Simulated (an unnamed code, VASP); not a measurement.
# AlIn: VASP beside the unnamed code

Aim: how closely do two programs agree when they are given the same cell, functional and k mesh? The cell is generated by rule, not measured, and may not be a known phase. The two relaxations start from unlike cells of this crystal (the structure described is the unnamed code's start), so only their ends are compared.

Program: the unnamed code. Level of theory: plane waves, with VASP 6.6.1 beside it; PBEsol. Results are calculated unless marked as measured.

The structure was built from a prototype and need not be the compound's stable phase.

## 1. Set-up

Symmetry: P4/nmm, No. 129, tetragonal system. The conventional cell has a = 4.033 Å, b = 4.033 Å, c = 5.704 Å, α = 90.00°, β = 90.00°, γ = 90.00°. Nearest to Al lie 6 In at 2.77 to 3.06 Å. In has 6 Al at 2.77 to 3.06 Å nearest. Farther neighbours are not listed.

## 2. The unnamed code: relaxation of cell and atoms, PBEsol

The unnamed code runs on its default PAW (the set named soft_2) files.

The relaxed volume is the usual yardstick between codes: in a stiff, nearly cubic crystal its relative difference is about their pressure difference at one cell divided by the bulk modulus.

input.yaml

```yaml
crystal:
  lattice:
    - [0.0, -2.8518048579, -2.8518048579]
    - [0.0, 2.8518048579, -2.8518048579]
    - [5.7036097157, 0.0, 0.0]
  atoms:
    - { symbol: Al, position: [0.5, 0.5, 0.1051965387] }
    - { symbol: Al, position: [0.0, 0.0, 0.3948034613] }
    - { symbol: In, position: [0.5, 0.5, 0.5900436214] }
    - { symbol: In, position: [0.0, 0.0, -0.0900436214] }
kpoints:
  mp_grid: { grid: [10, 10, 8] }
hamiltonian:
  xc: pbesol
scf:
  occupations: { method: methfessel_paxton, width: 0.2 }
output:
  forces: true
  stress: true
  eigenvalues: true
relax:
  adjacent_minimum: "off"
  f_tol: 0.002
  max_steps: 120
  cell: { stress_tol: 0.03 }
```

Run with:

```sh
> dft run input.yaml --threads 4 --pin off --max-ram 7168MiB --backend cpu --events-out ev --progress --plain --runs-dir out
```

Numbers of over 12 decimals in the logs are rounded to 6 here.

The log of the run:

```text
Engine: dft, x86_64-unknown-linux-gnu
Pseudopotentials: kind: paw
Pseudopotential: Al, paw, valence charge 3, recommended cutoff 420 eV (normal), Al.paw
Pseudopotential: In, paw, valence charge 13, recommended cutoff 420 eV (normal), In.paw
Functional definition: PBEsol
  exchange = pbesol_x
  correlation = pbesol_c
Crystal: 4 atoms, lattice volume = 92.773 Å³
Basis set: ecut = 420 eV, 1827 PW (Γ), exchange–correlation on 54×54×80 points (8 copies of the dense FFT grid, shifted against one another)
Bands: 20, of which v1, the nominal top of the filled ones, is band 16 counted from 1 (15 counted from 0)
Symmetry: 16 space group operations
Space group: P4/nmm (ITA 129), of the structure as read, at distance tolerance 4.5e-5 Å
k-points: 105 of 800
Non-local potential: Al, projectors of the file, l = 0: 2, l = 1: 2, l = 2: 1
Non-local potential: In, projectors of the file, l = 0: 2, l = 1: 2, l = 2: 2, l = 3: 2
PAW form: soft (Blöchl's): semilocal exchange-correlation on the pseudo side does not see the compensation charge
PAW frozen core: Al, regenerated for the run's functional, and the local potential with it (the file was generated under x = pbe(κ = 0.804, μ = 0.219515), c = pbe(β = 0.066725))
PAW frozen core: In, regenerated for the run's functional, and the local potential with it (the file was generated under x = pbe(κ = 0.804, μ = 0.219515), c = pbe(β = 0.066725))
PAW one-centre angular grid: Al, 110 points (default); XC on 64 Gauss nodes
PAW one-centre angular grid: In, 590 points (default); XC on 64 Gauss nodes
Initial density: superposition of atomic densities (neutral atoms: chi_scale 0, normalization atom), corrected by the library's trained network
Initial wavefunctions: pseudopotential atomic-orbital guess
Functional: x = pbesol(κ = 0.804, μ = 0.123457), c = pbesol(β = 0.046)
SCF iter   1: F=—  HF=-12098.978331 eV  |F-HF|=—  |Δ(HF+E_count)|=         —  Δρ=2.89e-3  dr2=1.28e-2  ethr=1.77e-3  ⟨swp⟩=7.2  Hψ=23643  notcnv=0
automatic band count: the SCF goes on with 24 bands, as 20 were too few: the levels above may hold too much charge
preconditioner: auto → Kerker (q_TF=auto, 2.285 Å⁻¹)  [metal: Δε(μ)=0.021 eV  Ē_g=14.271 eV  σ=0.200 eV  W_gap=0.09  n_scr=20 (ndim 8)  ℏωp=21.8 eV  f_vac=0.000  D(μ)=2.14/eV (n_scr^D=14)]
SCF iter   2: F=—  HF=-12098.972620 eV  |F-HF|=—  |Δ(HF+E_count)|=   5.71e-3  S|Δr|=    0.00e0  Δρ=1.85e-3  dr2=5.67e-3  ethr=4.00e-5  ⟨swp⟩=1.0  Hψ=3360  notcnv=0
SCF iter   3: F=—  HF=-12098.970964 eV  |F-HF|=—  |Δ(HF+E_count)|=   1.66e-3  S|Δr|=    0.00e0  Δρ=9.94e-4  dr2=6.37e-4  ethr=1.77e-5  ⟨swp⟩=2.0  Hψ=3954  notcnv=0
SCF iter   4: F=—  HF=-12098.970717 eV  |F-HF|=—  |Δ(HF+E_count)|=   2.47e-4  S|Δr|=    0.00e0  Δρ=1.27e-4  dr2=3.98e-5  ethr=1.99e-6  ⟨swp⟩=2.0  Hψ=3452  notcnv=0
SCF iter   5: F=—  HF=-12098.970708 eV  |F-HF|=—  |Δ(HF+E_count)|=   8.94e-6  S|Δr|=    0.00e0  Δρ=4.08e-5  dr2=3.72e-6  ethr=1.24e-7  ⟨swp⟩=2.0  Hψ=2631  notcnv=0
SCF iter   6: F=—  HF=-12098.970707 eV  |F-HF|=—  |Δ(HF+E_count)|=   5.29e-7  S|Δr|=    0.00e0  Δρ=2.15e-5  dr2=3.91e-7  ethr=1.16e-8  ⟨swp⟩=2.0  Hψ=2702  notcnv=0
SCF iter   7: F=-12098.970707 eV  HF=-12098.970707 eV  |F-HF|=1.11e-8  |Δ(HF+E_count)|=   1.17e-7  S|Δr|=    0.00e0  Δρ=3.62e-6  dr2=1.44e-8  ethr=3.13e-10  ⟨swp⟩=8.5  Hψ=11801  notcnv=0
SCF 1 converged in 7 iterations: F = -12098.970707 eV  dr2 = 1.44e-8
  greatest PAW one-centre occupation: 0.981 electrons in one spin orbital (limit 2), on the In atom at site 3 (counted from 0), in its partial waves of l = 2
relax step   1: F+E_penalty+E_count = -12098.97070735 eV  Δ(F+E_penalty+E_count) = +0.000e0 eV  max|allowed force component| = 2.346e-1 eV/Å  Δτ_max = 0.0000 Å  P = -2.417 GPa  Ω = 92.773 Å³  (7 SCF iters, dr2 threshold 1.00e-7 eV, accepted)
[...]
relax step  28: F+E_penalty+E_count = -12099.51799018 eV  Δ(F+E_penalty+E_count) = -8.983e-4 eV  max|allowed force component| = 6.365e-3 eV/Å  Δτ_max = 0.0023 Å  P = -0.130 GPa  Ω = 83.993 Å³  energy of the carried Pulay correction = -1.403e-4 eV  (4 SCF iters, dr2 threshold 4.00e-7 eV, accepted)
[...]
relax step  29: F+E_penalty+E_count = -12099.51814650 eV  Δ(F+E_penalty+E_count) = -1.563e-4 eV  max|allowed force component| = 5.920e-4 eV/Å  Δτ_max = 0.0002 Å  P = +0.007 GPa  Ω = 83.788 Å³  energy of the carried Pulay correction = -8.245e-5 eV  (4 SCF iters, dr2 threshold 9.63e-8 eV, accepted)
[...]
relax step  30: F+E_penalty+E_count = -12099.51823095 eV  Δ(F+E_penalty+E_count) = -8.445e-5 eV  max|allowed force component| = 6.187e-4 eV/Å  Δτ_max = 0.0000 Å  P = +0.008 GPa  Ω = 83.788 Å³  stress off target by 1.15e-2 GPa  SCF on the basis re-selected at this cell (its energy is not comparable with the rows above)  (6 SCF iters)
basis re-selected at this cell: Δ(F+E_penalty+E_count) = -8.445e-5 eV, ΔP = +0.001 GPa vs the last step (what re-selecting the basis moved, of the pressure what is left beyond the Pulay correction that the steps carried, after the strain that the cell walked since its last selection, with what the two solves' SCF thresholds leave and, on support functions, any second-order correction that the steps lacked; it is no m [...]
SCF converged after 6 iterations
Stability not checked: this state was not tested for a lower state beside it, because cold or Methfessel-Paxton smearing, or corrected tetrahedra, fill the levels in a way that the test cannot read (fill_not_monotonic; see scf.lower_state_search)
Free energy (F): -12099.518231 eV
Harris-Foulkes:  -12099.518231 eV  (|F-HF|=5.46e-12)
Internal energy: -12099.519796 eV  (E = F + TS)
E sigma→0 (E₀):  -12099.518622 eV
Entropy (-TS):   0.001565 eV (0.391 meV/atom)
Fermi energy:    9.495074 eV
--- Per-component energies (eV) ---
  E_band       = -34.934779
  E_kinetic    = 528.839114
  E_local      = -2935.926596  (includes V_loc(G=0)·N_el)
  E_nonlocal   = 756.214296
  E_hartree    = 1240.505735
  E_xc         = -506.642851
  E_vxc        = -258.938348  (∫ρ·V_xc dr)
  E_paw        = -9073.189818  (= ΣΔE_a)
  E_vpaw       = -606.134736  (= ΣTr[D̂ρ^β])
  E_aug_tail   = 0.000046  (compensation charges beyond the density's cutoff)
  E_ewald      = -2109.829805
  E_core_change = 0.510083  (= ΣΔE_core)
  E_smearing   = 0.001565  (= −TS)
  E_closure    = 0.000000  (closes the sum)
  Σ components = -12099.518231   (vs F -12099.518231, Δ=0.00e0)
--- Forces (eV/Å), atoms counted from 1 ---
  atom   1  Al    -0.00061867     0.00000000     0.00000000
  atom   2  Al     0.00061867     0.00000000     0.00000000
  atom   3  In    -0.00010403     0.00000000     0.00000000
  atom   4  In     0.00010403     0.00000000     0.00000000
  max |Σ_I F_I| component: 3.25e-19 eV/Å
--- Stress (GPa, compression-positive) ---
        0.000036       0.000000       0.000000
        0.000000       0.011474      -0.000000
        0.000000       0.000000       0.011474
  P = ⅓ Tr σ = 0.0077 GPa (0.077 kbar)
--- Band table (eV; the first three rows and the last of 105) ---
  k-point 0: bands = [... 12 lower, 1.5523, 7.8007, 8.9240, 12.9206, 12.9206, 14.1505, 15.6427, 15.6427, ... 4 higher]
  k-point 1: bands = [... 12 lower, 2.0846, 7.1492, 9.6319, 12.9435, 12.9435, 14.1510, 15.2283, 15.2283, ... 4 higher]
  k-point 2: bands = [... 12 lower, 2.7586, 6.1978, 10.7499, 13.0046, 13.0046, 14.1520, 14.8242, 14.8242, ... 4 higher]
  k-point 104: bands = [... 12 lower, 7.1396, 7.1396, 7.5679, 7.5679, 8.3608, 8.3608, 11.1257, 11.1257, ... 4 higher]
--- Relaxed structure (27 steps of the walk, 24 accepted, 3 SCFs on fresh bases) ---
  F+E_penalty+E_count = -12099.51823095 eV   max|allowed force component| = 6.187e-4 eV/Å   (the final SCF, on the basis selected at the relaxed cell)
  cell:  # Å, volume = 83.7882 Å³
    - [0, -2.249901, -2.249901]
    - [0, 2.249901, -2.249901]
    - [8.276101, 0, 0.0]
  atoms:
    - { symbol: Al, position: [0.5, 0.5, 0.150570] }
    - { symbol: Al, position: [0, 0, 0.349430] }
    - { symbol: In, position: [0.5, 0.5, 0.601192] }
    - { symbol: In, position: [0, 0, -0.101192] }
```

Run time: 53 s. Hardware: 4 threads of Intel Xeon 6975P-C (Granite Rapids), shared host; peak memory 0.63 GiB.

## 3. VASP: relaxation of cell and atoms, PBEsol

Its own start cell and the same functional, mesh and smearing now go to VASP, with its own data sets.

Lines of VASP's logs that name or quote its potential files are left out.

INCAR

```
SYSTEM = AlIn
PREC = Accurate
ENCUT = 500
EDIFF = 1E-07
NELM = 120
ISMEAR = 1
SIGMA = 0.2
LREAL = .FALSE.
ALGO = Normal
GGA = PS
NBANDS = 22
LORBIT = 11
LWAVE = .FALSE.
LCHARG = .FALSE.
ISIF = 3
IBRION = 2
NSW = 80
EDIFFG = -0.005
LASPH = .TRUE.
GGA_COMPAT = .FALSE.
NELMIN = 4
KPAR = 2
```

POSCAR

```
AlIn
1.0
    0.0000000000     -2.2525140746     -2.2525140746
    0.0000000000      2.2525140746     -2.2525140746
    8.2509094262      0.0000000000      0.0000000000
Al In
2 2
Direct
    0.5000000000      0.5000000000      0.1502118858
    0.0000000000      0.0000000000      0.3497881142
    0.5000000000      0.5000000000      0.6014249265
    0.0000000000      0.0000000000      0.8985750735
```

KPOINTS

```
Automatic mesh
0
Gamma
10 10 8
0 0 0
```

PAW data sets: Al and In_d (PBE family, release 64).

Run with:

```sh
> mpirun -np 2 vasp_std
```

The log of the run:

```text
[banner, memory and clock lines left out]
running    2 mpi-ranks, on    1 nodes
 distrk:  each k-point on    1 cores,    2 groups
 distr:  one band on    1 cores,    1 groups

 POSCAR found type information on POSCAR AlIn
 POSCAR found :  2 types and       4 ions
|                                                                             |
|               ----> ADVICE to this user running VASP <----                  |
|                                                                             |
|     You enforced a specific xc type in the INCAR file but a different       |
|     [... a line on the potential file left out ...]
|     I HOPE YOU KNOW WHAT YOU ARE DOING!                                     |
|                                                                             |

 LDA part: xc-table for (Slater+PW92), standard interpolation
 POSCAR, INCAR and KPOINTS ok, starting setup
 FFT: planning ... GRIDC
 FFT: planning ... GRID_SOFT
 FFT: planning ... GRID
 WAVECAR not read
 entering main loop
       N       E                     dE             d eps       ncg     rms          rms(c)
DAV:   1     0.228421600355E+03    0.22842E+03   -0.14207E+04  4620   0.172E+03
DAV:   2     0.253368900271E+01   -0.22589E+03   -0.22007E+03  4638   0.382E+02
DAV:   3    -0.135918174260E+02   -0.16126E+02   -0.15718E+02  5754   0.116E+02
DAV:   4    -0.140655678974E+02   -0.47375E+00   -0.47306E+00  5572   0.211E+01
DAV:   5    -0.140950863237E+02   -0.29518E-01   -0.29516E-01  7166   0.454E+00    0.470E+00
DAV:   6    -0.137968223988E+02    0.29826E+00   -0.64324E-01  6218   0.103E+01    0.239E+00
DAV:   7    -0.137688147655E+02    0.28008E-01   -0.84112E-02  5626   0.244E+00    0.866E-01
DAV:   8    -0.137605441732E+02    0.82706E-02   -0.53995E-03  6966   0.505E-01    0.255E-01
DAV:   9    -0.137595059361E+02    0.10382E-02   -0.74885E-04  5430   0.224E-01    0.628E-02
DAV:  10    -0.137594880444E+02    0.17892E-04   -0.48022E-05  6470   0.537E-02    0.296E-02
DAV:  11    -0.137594882386E+02   -0.19416E-06   -0.83772E-06  6912   0.241E-02    0.126E-02
DAV:  12    -0.137594882086E+02    0.29960E-07   -0.67947E-07  5832   0.108E-02
   1 F= -.13759488E+02 E0= -.13759879E+02  d E =-.137595E+02
[...]
2 F= -.13759600E+02 E0= -.13760065E+02  d E =-.112278E-03
[...]
3 F= -.13759607E+02 E0= -.13760116E+02  d E =-.118725E-03
[...]
4 F= -.13759610E+02 E0= -.13760102E+02  d E =-.121571E-03
[...]
5 F= -.13759654E+02 E0= -.13760195E+02  d E =-.445613E-04
[...]
6 F= -.13759659E+02 E0= -.13760220E+02  d E =-.489695E-04
 curvature:  -1.02 expect dE=-0.804E-05 dE for cont linesearch -0.144E-08
 trial: gam= 0.06666 g(F)=  0.668E-05 g(S)=  0.119E-05 ort = 0.349E-06 (trialstep = 0.117E+01)
 search vector abs. value=  0.830E-05
 bond charge predicted
       N       E                     dE             d eps       ncg     rms          rms(c)
DAV:   1    -0.137596631883E+02   -0.45093E-05   -0.11461E-03  5328   0.203E-01    0.135E-02
DAV:   2    -0.137596670465E+02   -0.38582E-05   -0.48651E-05  6968   0.611E-02    0.662E-03
DAV:   3    -0.137596666824E+02    0.36406E-06   -0.95261E-07  5626   0.107E-02    0.442E-03
DAV:   4    -0.137596665129E+02    0.16952E-06   -0.24420E-07  3534   0.816E-03    0.166E-03
DAV:   5    -0.137596665486E+02   -0.35767E-07   -0.11496E-07  2790   0.356E-03
   7 F= -.13759667E+02 E0= -.13760209E+02  d E =-.779948E-05
 trial-energy change:   -0.000008  1 .order   -0.000007   -0.000009   -0.000006
 step:   1.9851(harm=  2.9499)  dis= 0.00068  next Energy=   -13.759669 (dE=-0.990E-05)
 reached required accuracy - stopping structural energy minimisation
```

OUTCAR, selected parts (step 3):

```text
ion  position               nearest neighbor table
   1  0.500  0.500  0.150-   2 2.79   2 2.79   2 2.79   2 2.79   4 3.06   4 3.06   4 3.06   4 3.06

  LATTYP: Found a simple tetragonal cell.
 ALAT       =     3.1855359537
 C/A-ratio  =     2.5901165600

 Subroutine GETGRP returns: Found 16 space group operations
 (whereof  8 operations were pure point group operations)

The static configuration has the point symmetry C_4v.
 The point group associated with its full space group is D_4h.

 Found    105 irreducible k-points:

   k-points           NKPTS =    105   k-points in BZ     NKDIM =    105   number of bands    NBANDS=     22

   dimension x,y,z NGX =    24 NGY =   24 NGZ =   60
   dimension x,y,z NGXF=    48 NGYF=   48 NGZF=  120

   ENCUT  =  500.0 eV  36.75 Ry    6.06 a.u.   5.81  5.81 15.04*2*pi/ulx,y,z

   NELECT =      32.0000    total number of electrons

 k-points in reciprocal lattice and weights: Automatic mesh
   0.00000000  0.00000000  0.00000000       0.001
   0.10000000  0.00000000  0.00000000       0.005
   0.20000000  0.00000000  0.00000000       0.005
   0.30000000  0.00000000  0.00000000       0.005
   0.40000000  0.00000000  0.00000000       0.005
   0.50000000  0.00000000  0.00000000       0.003
   0.10000000  0.10000000  0.00000000       0.005
   0.20000000  0.10000000  0.00000000       0.010
   0.30000000  0.10000000  0.00000000       0.010
[...]
0.50000000  0.40000000  0.50000000       0.005
   0.50000000  0.50000000  0.50000000       0.001

 average (electrostatic) potential at core
       1 -72.5597       2 -72.5597       3 -93.2271       4 -93.2271

 E-fermi :   7.8204

 k-point     1 :       0.0000    0.0000    0.0000
  band No.  band energies     occupation
    ...
     11      -2.5413      2.00000
     12      -0.2905      2.00000
     13      -0.1245      2.00000
     14       6.1273      2.00000
     15       7.2595      2.00053
     16      11.2473     -0.00000
     17      11.2473     -0.00000
     18      12.4929      0.00000
     19      13.9682      0.00000
     20      13.9682      0.00000
    ...

 k-point     2 :       0.1000    0.0000    0.0000
  band No.  band energies     occupation
    ...
     11      -2.3872      2.00000
     12      -0.1332      2.00000
     13       0.0337      2.00000
     14       6.2992      2.00000
     15       7.3666      2.00610
     16       9.4289     -0.00000
     17      11.3896     -0.00000
     18      12.0866      0.00000
     19      12.3149      0.00000
     20      13.3988      0.00000
    ...

 k-point     3 :       0.2000    0.0000    0.0000
  band No.  band energies     occupation
    ...
     12       0.3390      2.00000
     13       0.5067      2.00000
     14       6.8072      2.00000
     15       7.0070      2.00000
     16       7.8099      1.08914
     17       9.6716     -0.00000
     18      10.0063     -0.00000
     19      11.8114     -0.00000
     20      13.8597      0.00000
     21      14.5677      0.00000
    ...

  Total        0.0005489      0.0062735      0.0062735     -0.0000000      0.0000000     -0.0000000
  in kB        0.0104959      0.1199664      0.1199664     -0.0000000      0.0000000     -0.0000000
  external PRESSURE =       0.0834763 kB  Pullay stress =       0.0000000 kB

  energy-cutoff  :      500.00
  volume of cell :       83.78
      direct lattice vectors                 reciprocal lattice vectors
     0.000000000 -2.250288315 -2.250288315     0.000000000 -0.222193750 -0.222193750
     0.000000000  2.250288315 -2.250288315     0.000000000  0.222193750 -0.222193750
     8.272837756  0.000000000  0.000000000     0.120877507  0.000000000  0.000000000

 POSITION                                       TOTAL-FORCE (eV/Angst)
 -----------------------------------------------------------------------------------
      1.24406      0.00000     -2.25029         0.003614      0.000000      0.000000
      2.89236      0.00000     -4.50058        -0.003614     -0.000000     -0.000000
      4.97472      0.00000     -2.25029        -0.003956     -0.000000     -0.000000
      7.43454      0.00000      0.00000         0.003956      0.000000      0.000000
 -----------------------------------------------------------------------------------
    total drift:                                0.000000     -0.000000      0.000000

  FREE ENERGIE OF THE ION-ELECTRON SYSTEM (eV)
  ---------------------------------------------------
  free  energy   TOTEN  =       -13.7596665486 eV

  energy  without entropy=      -13.7612951727  energy(sigma->0) =      -13.76020942

 reached required accuracy - stopping structural energy minimisation

 total charge
# of ion       s       p       d       tot
------------------------------------------
    1        0.458   0.298   0.000   0.756
    2        0.458   0.298   0.000   0.756
    3        0.963   0.580   9.863  11.406
    4        0.963   0.580   9.863  11.406
--------------------------------------------------
tot          2.843   1.757  19.725  24.325

[... 3 further parts left out ...]
```

The run keeps the 16 symmetry operations of its start, so it cannot find a distortion of lower symmetry.

## 4. Comparison

Known differences besides the potentials themselves: the cutoff is 420 eV in the unnamed code and 500 eV in VASP; the unnamed code makes its cores anew for this functional, VASP keeps those of its PBE data sets; the unnamed code adds a Pulay correction to the stress that steers its cell, VASP none. Total energies have different zeros and are not compared.

Compared:

| quantity | unnamed code | VASP | difference |
| --- | --- | --- | --- |
| volume (Å³) | 83.79 | 83.78 | +0.01 % |
| edge a after relaxation, in the typed setting (Å) | 3.182 | 3.182 | -0.02 % |
| edge c after relaxation, in the typed setting (Å) | 8.276 | 8.273 | +0.04 % |

## 5. Summary of results

| Property | Result |
| --- | --- |
| difference in edge c after relaxation, in the typed setting (relaxation of cell and atoms, PBEsol) | 0.040 % |

In words: The difference in edge c after relaxation, in the typed setting is 0.040 % (relaxation of cell and atoms, PBEsol), within the 1.2 % picked in this series as the mark of a large difference, as far as the stopping tolerances let one tell. 1 further pair of this series is not shown here. Such differences can come from data sets, numerical settings and the points named under the comparisons, not from the functional's error against experiment.

[Lines on the potential files, build, host, timing and source positions are cut from VASP's logs without a mark.]

[Logs are printed without paths, hosts, clocks, repeated set-up lines and the standing remarks that a program may print on its own settings, such as how far it seeks lower states.]

[Hosts, paths, dates, database ids (printed as entryN), source tags and the programs' standing remarks are cut or masked in the printed files.]

[VASP runs that did not converge can be left out without a line of their own.]
